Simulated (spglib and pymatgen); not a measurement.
Space group Pnma (No. 62); a = 11.685 Å, b = 8.433 Å, c = 6.170 Å, α = 90.00°, β = 90.00°, γ = 90.00°

```tsv
atom	site	symmetry	x	y	z
Rb	4c	.m.	0.4276	0.2500	0.3613
Rb	8d	1	0.1435	0.5075	0.3089
P	4c	.m.	0.1148	0.2500	0.7216
O	8d	1	0.1089	0.0990	0.8639
O	4c	.m.	0.2278	0.2500	0.5897
O	4c	.m.	0.0129	0.2500	0.5596
```

The cell is strained by +2 % along [010]; perpendicular directions and fractional coordinates are kept.

### Question
Which space group has the crystal after this change?

### Answer
Orthorhombic, point group mmm (order 8, from 8), Pearson symbol oP32. (No energy is implied.) Sites in one of the equivalent settings:

Space group Pnma (No. 62); a = 11.685 Å, b = 8.602 Å, c = 6.170 Å, α = β = γ = 90.00°

| atom | site | symmetry | x | y | z |
|---|---|---|---|---|---|
| Rb | 4c | .m. | 0.4276 | 0.2500 | 0.3613 |
| Rb | 8d | 1 | 0.1435 | 0.5075 | 0.3089 |
| P | 4c | .m. | 0.1148 | 0.2500 | 0.7216 |
| O | 8d | 1 | 0.1089 | 0.0990 | 0.8639 |
| O | 4c | .m. | 0.2278 | 0.2500 | 0.5897 |
| O | 4c | .m. | 0.0129 | 0.2500 | 0.5596 |

The structure is the DFT-relaxed one (GGA, GGA+U or r2SCAN) of Materials Project entry mp-558170. Worked out with spglib and pymatgen to 0.01 Å.
